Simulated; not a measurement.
C₃H₈ClGe, doublet, geometry from GFN2-xTB. Base run: PBE/6-31G.

The input:
Input for the program:
```yaml
crystal:
  periodic: [false, false, false]
  atoms:
    - {symbol: C, position_ang: [-0.68305837, 1.77176368, -0.77881214]}
    - {symbol: Ge, position_ang: [-0.07393345, 0.02819388, -0.25814201]}
    - {symbol: C, position_ang: [1.57475739, -0.53778847, -1.23747980]}
    - {symbol: C, position_ang: [-1.48542404, -1.37348655, -0.45651371]}
    - {symbol: Cl, position_ang: [0.42643528, 0.12953197, 1.80601347]}
    - {symbol: H, position_ang: [-0.72044357, 2.59780372, -0.09191640]}
    - {symbol: H, position_ang: [-1.00750360, 1.98572929, -1.78079424]}
    - {symbol: H, position_ang: [2.38128154, 0.16622811, -1.05817881]}
    - {symbol: H, position_ang: [1.88766370, -1.51913946, -0.89391273]}
    - {symbol: H, position_ang: [1.38305960, -0.58433370, -2.30430997]}
    - {symbol: H, position_ang: [-1.09660135, -2.33504469, -0.13520646]}
    - {symbol: H, position_ang: [-2.35020708, -1.12802580, 0.15193832]}
    - {symbol: H, position_ang: [-1.79842851, -1.45039674, -1.49247025]}
basis:
  gaussian:
    orbitals: 6-31G
hamiltonian:
  xc: pbe
magnetization: {spin_polarized: true, initial_magnetization: 1}
```

Variants of this job, named by their change:

| change | basis functions | E (Eh) |
|---|---|---|
| base | 85 | -2655.24728 |
| basis = jorge-DZP-DKH; relativity = spin-free X2C; nucleus = Gaussian | 152 | -2678.83275 |
| basis = x2c-SVPall; relativity = spin-free X2C; nucleus = Gaussian | 132 | -2678.32085 |
| basis = cc-pVDZ-DK; relativity = spin-free X2C; nucleus = Gaussian | 127 | -2678.84596 |
| basis = x2c-SVPall; relativity = none | 132 | -2646.51769 |
| basis = jorge-DZP-DKH; relativity = none | 152 | -2650.33112 |
| basis = x2c-SVPall; relativity = spin-free X2C | 132 | -2678.33162 |
| basis = cc-pVDZ-DK; relativity = none | 127 | -2643.46382 |
| basis = jorge-DZP-DKH; relativity = spin-free X2C | 152 | -2678.84512 |
| basis = cc-pVDZ-DK; relativity = spin-free X2C | 127 | -2678.85805 |

Total energies compare only within one method and basis.

The program warned in this series: the basis is contracted for relativity, which the run leaves out.

Basis sets contracted for a relativistic Hamiltonian are a mismatch without it, so the rows without relativity aren't non-relativistic limits. No row has spin-orbit coupling; sets with core potentials leave out the core electrons.
